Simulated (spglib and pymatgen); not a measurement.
**Er$_{6}$MnSb$_{2}$ in P-62m**

Space group P-62m (No. 189); a = 8.0359 Å, b = 8.0359 Å, c = 4.3221 Å, α = 90.00°, β = 90.00°, γ = 120.00°

```tsv
atom	site	symmetry	x	y	z
Er	3g	m2m	0.7614	0.7614	0.5000
Er	3f	m2m	0.0000	0.5989	0.0000
Mn	1a	-62m	0.0000	0.0000	0.0000
Sb	2d	-6..	0.3333	0.6667	0.5000
```

Task: How many optical modes are there at Γ, of which symmetry, and which show in IR and Raman spectra?

Result: Point group -6m2, 9 atoms in the primitive cell, 27 modes. Γ = 2A1' + 2A2' + 7E' + A1'' + 4A2'' + 2E''. Acoustic: E' + A2''. IR active: 6E' + 3A2''. Raman active: 2A1' + 6E' + 2E''. Silent: 2A2' + A1''. (Labels as in phonopy's character tables, standard setting.)

Structure: Materials Project mp-1205843, relaxed with DFT. (spglib and pymatgen; tolerance 0.01 Å.)
